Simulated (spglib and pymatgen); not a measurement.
Simulated powder pattern, Co Kα, λ = 1.79026 Å (kinematic, ideal powder, no thermal factors, no anomalous dispersion; the 14 strongest lines at most, above 1 %, up to 2θ = 90°):

| 2θ (°) | I/Imax (%) |
|---|---|
| 29.99 | 32 |
| 35.81 | 100 |
| 35.99 | 99 |
| 42.93 | 88 |
| 49.78 | 21 |
| 53.93 | 26 |
| 57.23 | 53 |
| 62.33 | 29 |
| 68.26 | 17 |
| 71.28 | 23 |
| 74.02 | 25 |
| 74.13 | 13 |
| 83.68 | 9.3 |
| 89.68 | 16 |

Pick the candidate that matches the pattern.
(A) BaCd3Ga, I4mm (No. 107), a = b = 4.7983 Å, c = 11.6820 Å, α = β = γ = 90.00°
(B) Ba2SnTe5, Pnma (No. 62), a = 6.9714 Å, b = 24.6183 Å, c = 7.0726 Å, α = β = γ = 90.00°
(C) BaCaSn3, Cmce (No. 64), a = 16.0774 Å, b = 9.5547 Å, c = 17.3967 Å, α = β = γ = 90.00°
(D) BaGa3Sn, I4mm (No. 107), a = b = 4.8921 Å, c = 10.7876 Å, α = β = γ = 90.00°

D, BaGa3Sn, I4mm (No. 107), a = b = 4.8921 Å, c = 10.7876 Å, α = β = γ = 90.00°

Other candidates: BaCd3Ga, DFT-relaxed, Materials Project mp-1227962; BaCaSn3, DFT-relaxed, Materials Project mp-583645; Ba2SnTe5, DFT-relaxed, Materials Project mp-583630.

Coordinates from mp-1227967 of the Materials Project (computed, not measured). (spglib and pymatgen; tolerance 0.01 Å.)
